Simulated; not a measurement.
PBE against PBE0 for [Al(Me)2(NH3)]+, multiplicity 1. Each level is taken at its own relaxed geometries (where no basis is named, def2-TZVP; DFT functionals carry a dispersion term only where D3 is named).

The structure compared is the lowest at PBE0 among those that both levels reach and that pass the checks made (modes over 15 cm⁻¹, clear bonding, no singlet with degenerate open orbitals and, where defined, T1 under 0.022 for singlets or 0.03 for open shells and <S²> within 0.1 of the pure value). Its geometry at PBE0:

```xyz
13

Al     0.0228     0.2598     0.0829
C      1.4877     1.0813    -0.8459
H      2.4197     0.5217    -0.7159
H      1.6608     2.0989    -0.4880
H      1.2977     1.1412    -1.9230
C     -1.3365     0.5993     1.3948
H     -2.3395     0.5350     0.9595
H     -1.2303     1.5990     1.8225
H     -1.2991    -0.1195     2.2197
N     -0.1492    -1.6486    -0.5419
H      0.3585    -2.2962     0.0630
H      0.2226    -1.7944    -1.4806
H     -1.1151    -1.9772    -0.5471
```
Charge +1, spin multiplicity 1.

| quantity | PBE | PBE0 | PBE − PBE0 |
|---|---|---|---|
| mean C–Al bond (Å) | 1.931 | 1.919 | +0.011 |
| mean C–H bond (Å) | 1.101 | 1.094 | +0.007 |
| mean N–Al bond (Å) | 2.040 | 2.015 | +0.025 |
| mean N–H bond (Å) | 1.029 | 1.021 | +0.009 |
| highest mode (cm⁻¹) | 3430 | 3541 | -111 |
| harmonic zero-point energy (kcal/mol) | 67.30 | 69.28 | -1.98 |

The ab initio and DFT runs are restricted. Only some starts were tried; other isomers or loose complexes may lie lower. Modes are matched by rank, not by symmetry. 

PBE0 is itself an approximate functional, so these are differences between two approximations. Differences are taken before rounding.
Bonds are judged by distance (1.2 times the sum of covalent radii, 1.32 for bridging hydrogen, 1.5 where pieces are held stiffly; atoms across a flat four-ring of two O, N, S or halogen bridges, and doubly bridged s-block atoms, are not joined).
